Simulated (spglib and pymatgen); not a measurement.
```cif
data_Ba4S12Sn4
_chemical_formula_sum 'Ba4 Sn4 S12'
_space_group_name_H-M_alt 'Pnma'
_space_group_IT_number 62
_space_group_name_Hall '-P 2ac 2n'
_cell_length_a 8.60847
_cell_length_b 3.96019
_cell_length_c 14.69782
_cell_angle_alpha 90.000
_cell_angle_beta 90.000
_cell_angle_gamma 90.000
loop_
_atom_site_label
_atom_site_type_symbol
_atom_site_symmetry_multiplicity
_atom_site_Wyckoff_symbol
_atom_site_fract_x
_atom_site_fract_y
_atom_site_fract_z
_atom_site_occupancy
Ba1 Ba 4 c 0.07653 0.75000 0.17388 1
Sn1 Sn 4 c 0.16722 0.25000 0.44359 1
S1 S 4 c 0.16329 0.25000 0.00235 1
S2 S 4 c 0.02750 0.25000 0.59980 1
S3 S 4 c 0.28743 0.25000 0.29215 1
```

Problem. How many optical modes are there at Γ, of which symmetry, and which show in IR and Raman spectra?

Solution. Point group mmm, 20 atoms in the primitive cell, 60 modes. Γ = 10Ag + 5B1g + 10B2g + 5B3g + 5Au + 10B1u + 5B2u + 10B3u. Acoustic: B1u + B2u + B3u. IR active: 9B1u + 4B2u + 9B3u. Raman active: 10Ag + 5B1g + 10B2g + 5B3g. Silent: 5Au. (Labels as in phonopy's character tables, standard setting.)

Structure: Materials Project mp-1183370, relaxed with DFT. (spglib and pymatgen; tolerance 0.01 Å.)
